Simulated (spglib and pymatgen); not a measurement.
```cif
data_S6Si2Y8
_chemical_formula_sum 'Y8 Si2 S6'
_space_group_name_H-M_alt 'I4/mmm'
_space_group_IT_number 139
_space_group_name_Hall '-I 4 2'
_cell_length_a 5.61103
_cell_length_b 5.61103
_cell_length_c 11.27314
_cell_angle_alpha 90.000
_cell_angle_beta 90.000
_cell_angle_gamma 90.000
loop_
_atom_site_label
_atom_site_type_symbol
_atom_site_symmetry_multiplicity
_atom_site_Wyckoff_symbol
_atom_site_fract_x
_atom_site_fract_y
_atom_site_fract_z
_atom_site_occupancy
Y1 Y 4 e 0.00000 0.00000 0.24690 1
Y2 Y 4 c 0.00000 0.50000 0.00000 1
Si1 Si 2 a 0.00000 0.00000 0.00000 1
S1 S 2 b 0.00000 0.00000 0.50000 1
S2 S 4 d 0.00000 0.50000 0.25000 1
```

What layers does a cut along (101) meet, and what is the surface unit cell?

Surface mesh 5.611 Å × 6.893 Å, angle 114.0°, area 35.33 Å². The stacking repeats (up to a lateral shift) every 5.023 Å. Layers (atoms within 0.1 Å grouped), per mesh:

```
layer  height (Å)  atoms  gap to next (Å)
-----  ----------  -----  ---------------
1            0.01    S Y             1.25
2            1.26   Si Y             1.25
3            2.50    Y S             1.26
4            3.77    S Y             1.26
```

The structure is the DFT-relaxed one (GGA, GGA+U or r2SCAN) of Materials Project entry mp-677445. Analysis: spglib and pymatgen, 0.01 Å.
